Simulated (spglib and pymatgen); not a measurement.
Here is the system:

```
CELL_PARAMETERS angstrom
      0.00000     5.24017     5.24017
      5.24017     0.00000     5.24017
      5.24017     5.24017     0.00000
ATOMIC_POSITIONS crystal
  Rb 0.75000 0.75000 0.75000
  Rb 0.25000 0.25000 0.25000
  Li 0.50000 0.50000 0.50000
  Y  0.00000 0.00000 0.00000
  Cl 0.74829 0.25171 0.25171
  Cl 0.25171 0.74829 0.74829
  Cl 0.25171 0.74829 0.25171
  Cl 0.74829 0.25171 0.74829
  Cl 0.25171 0.25171 0.74829
  Cl 0.74829 0.74829 0.25171
```

Problem. Determine the space group and list the independent atoms.

Solution. Cubic, point group m-3m, Pearson symbol cF40; the primitive cell holds 10 atoms. Sites, in one of the equivalent choices of origin:

Space group Fm-3m (No. 225); a = 10.480 Å, b = 10.480 Å, c = 10.480 Å, α = 90.00°, β = 90.00°, γ = 90.00°

```tsv
atom	site	symmetry	x	y	z
Rb	8c	-43m	0.2500	0.2500	0.2500
Li	4b	m-3m	0.5000	0.5000	0.5000
Y	4a	m-3m	0.0000	0.0000	0.0000
Cl	24e	4m.m	0.0000	0.0000	0.2517
```

Structure: Materials Project mp-1110679, relaxed with DFT. By spglib and pymatgen, symprec 0.01 Å.
